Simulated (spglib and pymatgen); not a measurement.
```
LaMoN3
1.0
    2.86378     1.65341     4.69287
   -2.86378     1.65341     4.69287
    0.00000    -3.30681     4.69287
La Mo N
2 2 6
Cartesian
  0.00000   0.00000  10.41381
  0.00000   0.00000   3.37450
  0.00000   0.00000   6.87623
  0.00000   0.00000  13.91554
  0.33418   1.65709   8.40122
 -1.60217  -0.53914   8.40122
  1.26800  -1.11795   8.40122
  1.59579   0.53546   6.05479
 -0.33418  -1.64972   6.05479
 -1.26161   1.11426   6.05479
```

Q: Compute the reciprocal basis b1, b2, b3 (a_i·b_j = 2π δ_ij).

A: rows in 1/Å:
```
 1.0970   0.6334   0.4463
-1.0970   0.6334   0.4463
 0.0000  -1.2667   0.4463
```

Zone volume 1.860 Å⁻³.

Q: How many irreducible k-points remain of a Γ-centred 6×6×6 mesh, with time reversal?

A: 32 of 216.

Coordinates from mp-989552 of the Materials Project (computed, not measured). Analysis: spglib and pymatgen, 0.01 Å.
